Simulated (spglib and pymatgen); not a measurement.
Total pair distribution g(r) of the ideal crystal, all pairs weighted alike, broadened by a Gaussian of σ = 0.08 Å:

```csv
r (Å),g(r)
2.0,0.00
2.1,0.03
2.2,0.72
2.3,4.05
2.4,5.08
2.5,1.40
2.6,0.08
2.7,0.00
2.8,0.00
2.9,0.00
3.0,0.00
3.1,0.05
3.2,1.05
3.3,4.67
3.4,4.55
3.5,0.96
3.6,0.04
3.7,0.00
3.8,0.00
3.9,0.11
4.0,1.12
4.1,2.48
4.2,1.20
4.3,0.12
4.4,0.00
4.5,0.03
4.6,0.35
4.7,1.22
4.8,1.04
4.9,0.20
5.0,0.02
5.1,0.26
5.2,2.16
5.3,4.38
5.4,2.04
5.5,0.21
5.6,0.18
5.7,1.65
5.8,3.67
5.9,1.85
6.0,0.21
```

To which candidate does the pair distribution belong?
A. Sr3CdO4, Pm-3m (No. 221), a = b = c = 5.0624 Å, α = β = γ = 90.00°
B. CaCd3O4, P4/mmm (No. 123), a = b = 3.3601 Å, c = 9.4353 Å, α = β = γ = 90.00°
C. CaH2O2, C2 (No. 5), a = 6.3170 Å, b = 3.5914 Å, c = 5.0112 Å, α = γ = 90.00°, β = 97.25°
D. CaAgO2, Cmmm (No. 65), a = 6.7255 Å, b = 9.5496 Å, c = 3.3027 Å, α = β = γ = 90.00°

B, CaCd3O4, P4/mmm (No. 123), a = b = 3.3601 Å, c = 9.4353 Å, α = β = γ = 90.00°

Other candidates: CaAgO2, DFT-relaxed, Materials Project mp-997005; CaH2O2, DFT-relaxed, Materials Project mp-626644; Sr3CdO4, DFT-relaxed, Materials Project mp-981103.

Coordinates from mp-1227236 of the Materials Project (computed, not measured). Worked out with spglib and pymatgen to 0.01 Å.
